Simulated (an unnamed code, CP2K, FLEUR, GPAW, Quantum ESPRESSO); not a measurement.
One structure in several programs: LuPd (P1, 2 atoms in the cell)

Self-consistent single point, at a second geometry (lattice scaled by 0.98). First geometry:

```xyz
2
Lattice="3.4096 0.0000 0.0000 0.0000 3.4096 0.0000 0.0000 0.0000 3.4096" Properties=species:S:1:pos:R:3 pbc="T T T"
Lu     0.0114     0.0203     0.0017
Pd     1.6934     1.6846     1.7031
```

Shared settings, as the unnamed code writes them: kpoints.mp_grid.grid = 7 7 7; scf.occupations.method = gaussian; scf.occupations.width = 0.136 eV. Potentials and cutoffs stand in the table.

```tsv
code	model	ΔF from the first geometry (meV/atom)	pressure (GPa)	largest force (eV/Å)	cutoff
unnamed code	LDA (PW92), default PAW files made with PBE	-15.7	1.37	0.159	420 eV
CP2K	LDA (Pade form), GPW, DZVP-MOLOPT-SR-GTH basis, GTH-PADE potentials (GTH_POTENTIALS)	-43.0	-2.45	0.112	grid 500 Ry
Quantum ESPRESSO	LDA (PZ), PSlibrary PAW (LDA) pseudopotentials	-28.8	-0.83	0.139	50 Ry
FLEUR	LDA (Perdew-Zunger), all-electron FLAPW (FLEUR), scalar-relativistic valence	–	–	0.174	Kmax 3.9 1/bohr
GPAW	LDA (Perdew-Wang 92), GPAW PAW datasets LDA (gpaw-data 1.0.1)	-12.5	1.90	0.161	850 eV
```

A dash marks a value that a program does not give, or that is left out as unsure.

On the unnamed code's run: spin-orbit coupling is off. Spin polarisation is off.

The spread over the programs that give each value: ΔF from the first geometry within 30.5 meV/atom; pressure within 4.35 GPa; largest force within 0.062 eV/Å.

CP2K uses small atom-centred bases, whose incompleteness enters pressures, forces and empty levels differently from a plane-wave cutoff. FLEUR treats all electrons, but the usual bases taken here (sphere radii, linearisation, local orbitals, empty states) were not tested for convergence, so the values are no reference for the others. The unnamed code's pressure is given at a fixed set of plane waves, as the other plane-wave codes print theirs; with its correction for the finite basis it is 1.42 GPa. The same LDA comes in different parametrisations, which differ slightly. In the pressure, CP2K (by 3.82) and Quantum ESPRESSO (by 2.20) lie more than 1 GPa from the median of the plane-wave programs.

The starting cell comes from a database of computed structures (which also holds hypothetical and non-ambient phases and stackings), without a prior relaxation at this level. Its atoms were displaced at random from the sites of space group no. 221. For this run, on top of that: lattice scaled by 0.98.

Keys are those of the unnamed code.
